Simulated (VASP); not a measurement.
# Shielding tensors and field gradients of KF (Carobbiite)

Wanted: the shieldings and field gradients at the nuclei of KF (Carobbiite). The cell is of the rock-salt type, one of the forms listed for this formula, which need not be the common one. The start is a cell from a database of measured crystal structures.

Method: PBE; plane waves and PAW (K_sv, F), in the first sound run; inputs show where later runs differ, in VASP 6.6.1.

This is a report of a sequence of runs, with most program output left out.

### Step 1. The structure

The structure is cubic, space group Fm-3m (No. 225). The conventional cell has a = 5.344 Å, b = 5.344 Å, c = 5.344 Å, α = 90.00°, β = 90.00°, γ = 90.00°. Nearest to K lie 6 F at 2.67 Å. Nearest to F lie 6 K at 2.67 Å. Farther neighbours and most contacts between anions are not listed.

### Step 2. Ground state

A ground-state run shows first whether the cell has a gap, which the next steps need; its size sets how fine their mesh has to be.

The input, INCAR:

```
SYSTEM = KF
PREC = Accurate
ENCUT = 520
EDIFF = 1E-07
NELM = 100
ISMEAR = 0
SIGMA = 0.01
LREAL = .FALSE.
ALGO = Normal
GGA = PE
NBANDS = 14
LORBIT = 11
LWAVE = .FALSE.
LCHARG = .FALSE.
KPAR = 2
```

The input, POSCAR:

```
KF
1.0
    0.0000000000      2.6718500000      2.6718500000
    2.6718500000      0.0000000000      2.6718500000
    2.6718500000      2.6718500000      0.0000000000
K F
1 1
Direct
    0.0000000000      0.0000000000      0.0000000000
    0.5000000000      0.5000000000      0.5000000000
```

The input, KPOINTS:

```
Automatic mesh
0
Gamma
6 6 6
0 0 0
```

PAW data sets: K_sv and F (PBE family, release 64).

Command:

```
$ mpirun -np 2 vasp_std
```

The job ended after 7 s (2 MPI ranks of AMD EPYC 7R43, shared host; peak memory 0.24 GiB; 12 s of CPU time).

The gap is read on the k-mesh alone, so it is an upper bound where the band edges lie off the mesh.

This step gave:

| Quantity | Value |
| --- | --- |
| free energy (TOTEN) | -8.290 eV |
| Fermi energy | -2.716 eV |
| pressure | 1.418 GPa |
| gap on the k-mesh | 6.166 eV |
| least direct gap on the k-mesh | 6.166 eV |

The cell has a gap of 6.17 eV on this mesh.

### Step 3. Shielding tensors

This step: chemical shifts by linear response (GIPAW), PBE; plane waves and PAW (K_sv, F) (VASP 6.6.1).

LCHIMAG computes the induced currents by linear response. It needs tightly converged orbitals and a cutoff well above the default; LEFG adds the field gradients at no cost.

The input, INCAR:

```
SYSTEM = KF
PREC = Accurate
ENCUT = 560
EDIFF = 1E-09
NELM = 100
ISMEAR = 0
SIGMA = 0.01
LREAL = .FALSE.
ALGO = Normal
GGA = PE
NBANDS = 14
LWAVE = .FALSE.
LCHARG = .FALSE.
KPAR = 2
LCHIMAG = .TRUE.
LEFG = .TRUE.
DQ = 0.001
ICHIBARE = 1
LNMR_SYM_RED = .TRUE.
```

POSCAR is that of step 2.

KPOINTS is that of step 2.

Command:

```
$ mpirun -np 2 vasp_std
```

Wall time 3.9 min (2 MPI ranks); peak memory 0.33 GiB; 7.8 min of CPU time.

Numbers from this step:

* free energy (TOTEN): -8.291 eV
* pressure: 1.449 GPa

Valence and core; the G = 0 term is that of a spherical sample. NMR shielding, by row:

| atom | isotropic shielding (ppm) | span (ppm) | skew | isotropic shielding without the G = 0 term (ppm) |
| --- | --- | --- | --- | --- |
| K1 | 1180 | 0 | - | 1173 |
| F2 | 264.4 | 0 | - | 257.2 |

Ordered as |Vzz| ≥ |Vxx| ≥ |Vyy|, the program's way. Electric field gradients, by row:

| atom | Vxx (V/Å²) | Vyy (V/Å²) | Vzz (V/Å²) | asymmetry |
| --- | --- | --- | --- | --- |
| K1 | 0 | 0 | -0.001 | - |
| F2 | 0.005 | 0.005 | -0.009 | - |

### Step 4. Another functional

This step: chemical shifts by linear response (GIPAW), LDA; plane waves and PAW (K_sv, F) (VASP 6.6.1).

The functional is changed, to see how much the shieldings depend on it.

Edit INCAR of step 3 so:

```diff
@@ -9,3 +9,3 @@
 ALGO = Normal
-GGA = PE
+GGA = CA
 NBANDS = 14
```

POSCAR is that of step 3.

KPOINTS is that of step 3.

Command:

```
$ mpirun -np 2 vasp_std
```

The job ended after 5.3 min (2 MPI ranks; peak memory 0.31 GiB; 11 min of CPU time).

The PAW data sets were made with PBE, though LDA sets exist; this is a small mismatch.

Numbers from this step:

```yaml
free_energy_toten: -9.118 eV
fermi_energy: -3.134 eV
pressure: -3.384 GPa
gap_on_the_k_mesh: 5.793 eV
least_direct_gap_on_the_k_mesh: 5.793 eV
```

Valence and core; the G = 0 term is that of a spherical sample. NMR shielding, by row:

| atom | isotropic shielding (ppm) | span (ppm) | skew | isotropic shielding without the G = 0 term (ppm) |
| --- | --- | --- | --- | --- |
| K1 | 1162 | 0 | - | 1155 |
| F2 | 242.7 | 0 | - | 235.4 |

Ordered as |Vzz| ≥ |Vxx| ≥ |Vyy|, the program's way. Electric field gradients, by row:

| atom | Vxx (V/Å²) | Vyy (V/Å²) | Vzz (V/Å²) | asymmetry |
| --- | --- | --- | --- | --- |
| K1 | 0 | 0 | -0.001 | - |
| F2 | 0.005 | 0.005 | -0.009 | - |

Against the first shielding run the largest change is -21.7 ppm, on F2.

### Step 5. Summary

This step: chemical shifts by linear response (GIPAW), PBE, LDA; plane waves and PAW (VASP 6.6.1).

This step runs nothing: it gathers the runs above.

Isotropic shieldings. Cost is wall time times ranks on a shared host. Shieldings by setting:

| run | ENCUT (eV) | k mesh | K1, Wyckoff letter a (ppm) | F2, Wyckoff letter b (ppm) | cost (core minutes) |
| --- | --- | --- | --- | --- | --- |
| first shielding run | 560 | 6x6x6 | 1180 | 264.4 | 7.84 |
| another functional | 560 | 6x6x6 | 1162 | 242.7 | 10.6 |

### Step 6. What came out

```yaml
k_isotropic_shielding: 1180.1 ppm
f_isotropic_shielding: 264.4 ppm
```

At PBE, in the first shielding run, the isotropic shieldings are K 1180.1 ppm; F 264.4 ppm. In the first shielding run all tensors are isotropic to 0.5 ppm, as the cubic site symmetry asks. In the undistorted cell the field gradients vanish by symmetry; what its table shows is numerical noise. Against the first shielding run, the one with another functional moves the shieldings by at most 22 ppm. Shifts were not obtained, since a shift is the shielding of a reference compound, computed alike, less these values. The G = 0 term is the part set by the sample's shape, taken here for a sphere. No finer mesh was run, so convergence in it isn't shown. VASP's guide advises LASPH and NLSPLINE for shieldings, which this input doesn't set; the effect wasn't tested. Where the functional isn't the one that the data sets were made with, the shieldings hold that mismatch too. The cell is of the rock-salt type, one of the forms listed for this formula, which need not be the common one.

[Lines on the potential files, build, host, timing and source positions are cut from VASP's logs without a mark.]

[Logs are printed without paths, hosts, clocks, repeated set-up lines and the standing remarks that a program may print on its own settings, such as how far it seeks lower states.]

[Hosts, paths, dates, database ids (printed as entryN), source tags and the programs' standing remarks are cut or masked in the printed files.]
